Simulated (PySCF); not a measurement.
Gas-phase reaction: 4 H2S + C4H8 (trans-2-butene) → 4 CH3SH

Computed with PySCF and rigid-rotor harmonic-oscillator thermochemistry at 1 bar. † marks an energy on the PBE0/def2-TZVP geometry and frequencies. All species are closed-shell singlets.

PBE/def2-TZVP† gives ΔH°(298 K) = -11 kJ.

Problem. What do LDA/def2-TZVP†, r2SCAN/def2-TZVP†, HF/def2-TZVP† give?

Solution. LDA/def2-TZVP†: -22 kJ; r2SCAN/def2-TZVP†: -10 kJ; HF/def2-TZVP†: 14 kJ. For scale, ΔH°(298 K) is -11 kJ at this level, -6 kJ at ωB97M-V/def2-TZVP†, and runs from -32 to 42 kJ over the 19 levels computed.
